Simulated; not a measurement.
Molecule: ZrOBr (charge 0, doublet). SMILES: [Zr](=[O])[Br]
Geometry: optimised at B3LYP-D3(BJ)/def2-TZVP.

Wanted: atomisation energy, in kcal/mol. Terms: UHF or UKS for open shells; no spin-orbit coupling; atomisation electronic, to ground-state atoms; def2 sets with scalar-relativistic core potentials past Kr; LANL2DZ with its own core potentials from Na on; 6-31G* and kin with 6d, 5d where marked; no dispersion term unless named. First-principles rows: single points at B3LYP-D3(BJ) geometries.

```tsv
species	coefficient	E at B3LYP/6-31G* with LANL2DZ past Ar, Eh	E at wB97X-V/def2-TZVPD, Eh
[O]=[Zr][Br]	-1	-135.03359	-2696.24614
Br atom	+1	-13.13045	-2573.87421
O atom	+1	-75.06062	-75.06921
Zr atom	+1	-46.42512	-46.85662
```

 1 Eh = 627.5095 kcal/mol.

### Question
Compute it at each level from the table.

### Answer

- B3LYP/6-31G* with LANL2DZ past Ar: the sum of coefficient times E is 0.41740 Eh, or 261.92 kcal/mol. Result: 261.9 kcal/mol.
- wB97X-V/def2-TZVPD: the sum of coefficient times E is 0.44610 Eh, or 279.93 kcal/mol. Result: 279.9 kcal/mol.
